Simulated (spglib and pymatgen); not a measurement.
Simulated powder pattern, Cu Kα, λ = 1.54184 Å (kinematic, ideal powder, no thermal factors, no anomalous dispersion; the 14 strongest lines at most, above 1 %, up to 2θ = 90°):

| 2θ (°) | I/Imax (%) |
|---|---|
| 12.33 | 5.2 |
| 21.44 | 6.5 |
| 24.81 | 22 |
| 29.93 | 5.7 |
| 32.48 | 100 |
| 41.99 | 13 |
| 43.68 | 34 |
| 49.39 | 7.3 |
| 55.48 | 21 |
| 62.20 | 23 |
| 70.73 | 10 |
| 73.15 | 18 |
| 80.24 | 5.6 |
| 86.95 | 6.0 |

Problem. To which candidate does the pattern belong?
A. PrSi2Ni9, I4₁/amd, origin choice 1 (No. 141), a = b = 9.7480 Å, c = 6.1585 Å, α = β = γ = 90.00°
B. Pr2Si3Pd, P6₃/mmc (No. 194), a = b = 8.2889 Å, c = 8.6064 Å, α = β = 90.00°, γ = 120.00°
C. Pr2Si5Pt3, Ibam (No. 72), a = 10.0539 Å, b = 11.7078 Å, c = 6.1398 Å, α = β = γ = 90.00°
D. Pr3(Si3Pd10)2, Fm-3m (No. 225), a = b = c = 12.3404 Å, α = β = γ = 90.00°

Solution. B, Pr2Si3Pd, P6₃/mmc (No. 194), a = b = 8.2889 Å, c = 8.6064 Å, α = β = 90.00°, γ = 120.00°

Other candidates: PrSi2Ni9, DFT-relaxed, Materials Project mp-1190679; Pr3(Si3Pd10)2, DFT-relaxed, Materials Project mp-1209429; Pr2Si5Pt3, DFT-relaxed, Materials Project mp-1106159.

Coordinates from mp-1209411 of the Materials Project (computed, not measured). Worked out with spglib and pymatgen to 0.01 Å.
